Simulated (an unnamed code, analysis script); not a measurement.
## CaMn2P2: bilinear and biquadratic exchange by hand

One moment of CaMn2P2, with its lattice images, was turned under a lock. Fix two constants from two angles, and predict a withheld one.

Calculated with the unnamed code; LDA, PAW set soft_1 (files made for PBE).

## (1) The starting structure

Symmetry: P-3m1, No. 164, trigonal system. The conventional cell has a = 3.795 Å, b = 3.795 Å, c = 6.782 Å, α = 90.00°, β = 90.00°, γ = 120.00°. Nearest to Ca lie 6 P at 2.91 Å. Nearest to Mn lie 4 P at 2.27 to 2.30 Å. Nearest to P lie 4 Mn at 2.27 to 2.30 Å and 3 Ca at 2.91 Å. Farther neighbours are not listed.

Structure file:

```cif
data_structure
_symmetry_space_group_name_H-M 'P-3m1'
_symmetry_Int_Tables_number 164
_cell_length_a 3.7946
_cell_length_b 3.7946
_cell_length_c 6.7817
_cell_angle_alpha 90.000
_cell_angle_beta 90.000
_cell_angle_gamma 120.000
_cell_volume 84.57
loop_
_atom_site_label
_atom_site_type_symbol
_atom_site_symmetry_multiplicity
_atom_site_Wyckoff_symbol
_atom_site_fract_x
_atom_site_fract_y
_atom_site_fract_z
_atom_site_occupancy
Ca1 Ca 1 a 0.00000 0.00000 0.00000 1
Mn1 Mn 2 d 0.33333 0.66667 0.61665 1
P1 P 2 d 0.66667 0.33333 0.71801 1
```

The cell comes from the Materials Project, a database of computed structures, and the real compound, where it exists, may take another one.

The cell of this run holds 5 atoms, 2 of them with a starting moment; values «a cell» refer to the cell of the run in question.

## (2) One of the runs

Input file input.yaml:

```yaml
crystal:
  lattice:
    - [3.7945547274, 0.0, 0.0]
    - [-1.8972773637, 3.28618079, 0.0]
    - [0.0, 0.0, 6.781744]
  atoms:
    - { symbol: Ca, position: [0.0, 0.0, 0.0] }
    - { symbol: Mn, position: [0.33333333, 0.66666667, 0.61665], spin: 1.63, spin_axis: [0.0, 0.0, 1.0] }
    - { symbol: Mn, position: [0.66666667, 0.33333333, 0.38335], spin: 1.63, spin_axis: [0.0, 0.0, 1.0] }
    - { symbol: P, position: [0.66666667, 0.33333333, 0.718005] }
    - { symbol: P, position: [0.33333333, 0.66666667, 0.281995] }
kpoints:
  mp_grid: { grid: [12, 12, 6] }
hamiltonian:
  xc: lda
  pseudopotentials: { kind: paw, paw: { folder: soft_1 }, xc_functional: pbe }
scf:
  occupations: { method: fermi_dirac, width: 0.05 }
  max_iter: 120
  convergence: { dr2_threshold: 1.0e-08 }
  lower_state_search: "off"
basis:
  ecutwfc: 420.0
magnetization:
  noncollinear: true
magnetic_configurations:
  lock: { kind: ray, floor_fraction: 0.25 }
  seed: rotate
  angular_fan:
    site: 2
    rotation_axis: [0, 1, 0]
    angles_deg: [0, 30, 60, 90, 135, 180]
```

Run with:

```console
> dft run input.yaml --threads 4 --pin off --max-ram 8192MiB --backend cpu --events-out ev --progress --plain --runs-dir out
```

Numbers of over 12 decimals in the logs are rounded to 6 here.

What it wrote:

```text
Engine: dft, aarch64-unknown-linux-gnu
Pseudopotentials: kind: paw
Pseudopotential: Ca, paw, valence charge 10, recommended cutoff 420 eV (normal), soft_1/Ca.paw
Pseudopotential: Mn, paw, valence charge 15, recommended cutoff 420 eV (normal), soft_1/Mn.paw
Pseudopotential: P, paw, valence charge 5, recommended cutoff 420 eV (normal), soft_1/P.paw
Functional definition: SPW92
[...]
fan2.60                  converged     -10910.5657022                   +17.471     8.31e-3       1.66e-2      0    0     1
  fan2.90                  converged     -10910.5510091                   +32.170     8.37e-3       1.67e-2      0    0     1
  fan2.135                 converged     -10910.5297350                   +53.285     5.53e-3       1.11e-2      0    0     1
  fan2.180                 converged     -10910.5219780                   +60.920    6.01e-16      1.20e-15      0    0     6
[key lines of the parts left out:]
SCF converged after 13 iterations
Magnetization: |M| = 3.4094 μB,  M = (+0.0000, -0.0000, +3.4094) μB
Free energy (F): -10910.582898 eV
Fermi energy:    10.698927 eV
```

Run time: 44 min. Hardware: 4 threads of Arm Neoverse V2, shared host; peak memory 5.2 GiB; 2.9 h of CPU time.

## (3) The energies

The batch turns atom 2 of the input (counted from 0, Mn) about y, from the ferromagnetic reference. Energies are those of the cell, corrected to the locked directions.

| angle θ (°) | E (meV) | turned moment (μB) |
| --- | --- | --- |
| 0 | 0.00 | 1.632 |
| 30 | ? | 1.634 |
| 60 | 17.47 | 1.646 |
| 90 | 32.17 | 1.693 |
| 135 | 53.29 | 1.831 |
| 180 | 60.92 | 1.909 |

Wanted: E at 30°.

## (4) Two constants

A bilinear term goes as cos θ and a biquadratic one as cos²θ, so E(θ) = A (1 − cos θ) + B sin²θ. At 180° the sine vanishes: A = E(180°)/2 = 60.92/2 = 30.460 meV. At 90°, E = A + B, so B = 32.17 − (30.460) = 1.710 meV.

| θ (°) | from A and B (meV) | computed (meV) |
| --- | --- | --- |
| 60 | 16.51 | 17.47 |
| 135 | 52.85 | 53.29 |

At 30°: 30.460 × 0.1340 + (1.710) × 0.2500 = 4.508 meV.

## (5) What came out

| Quantity | Value |
| --- | --- |
| A | 30.5 meV |
| B | 1.71 meV |
| predicted at 30° | 4.51 meV |
| computed at 30° | 5.01 meV |

**Reading.** The two constants predict 4.508 meV, and the batch gave 5.01 meV. |B| is 5.6 % of |A|, so a Heisenberg term alone is not enough. A > 0: the reference is the lower of the two collinear ends. With two magnetic atoms a cell and E = −Σ J e·e over ordered pairs, A = 2 s J_sum with s = +1 for the reference, so the couplings of one atom to all images of the other sum to 15.2 meV. Couplings of the turned atom to its own images don't enter, and spin–orbit coupling is switched off. The reference is the best of 2 collinear starts, and the real order can be another. The moment changes along the turn, so A and B also hold that change. Energies are free energies at a smearing of 0.05 eV, and with partly filled levels differences shift, at times strongly, as the smearing goes to zero. In doubt: the program's search for lower states was switched off, so a lower magnetic state than those reached may exist.

[Logs and program files are shortened in this print: banners, set-up blocks, solver, clock and traceback lines can be left out without a mark of their own.]

[Logs are printed without paths, hosts, clocks, repeated set-up lines and the standing remarks that a program may print on its own settings, such as how far it seeks lower states.]

[Hosts, paths, dates, database ids (printed as entryN), source tags and the programs' standing remarks are cut or masked in the printed files.]
